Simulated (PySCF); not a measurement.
Gas-phase reaction: 2 BCl2 + 2 NH3 + HBNH → 2 BCl2NH2 + H2BNH2

Energies from PySCF, thermal terms from the rigid-rotor harmonic-oscillator model, ideal gas at 1 bar. † marks an energy on the PBE0/def2-TZVP geometry and frequencies; other levels use their own. MP2 freezes the core. Open shells (unrestricted): BCl2 (multiplicity 2); the rest are closed-shell singlets. B3LYP is the form with VWN-RPA correlation. HBNH, BCl2NH2, H2BNH2: computed as isolated molecules; such fragments, hydroxides, amides, oligomers or adducts are transient or little studied in the gas. MP2 isn't extrapolated to the basis-set limit.

```
level               ΔH°(298 K), kJ
------------------  --------------
B3LYP/def2-TZVP†              -778
MP2/def2-SVP†                    …
PBE0/def2-SVP†                -852
PBE0/def2-TZVP                   …
r2SCAN/def2-TZVP†             -785
LDA/def2-TZVP†                   …
ωB97M-V/def2-TZVP†            -834
```

Task: Complete the blanks.

Result: 
- MP2/def2-SVP†, ΔH°(298 K), kJ: -830
- PBE0/def2-TZVP, ΔH°(298 K), kJ: -805
- LDA/def2-TZVP†, ΔH°(298 K), kJ: -890
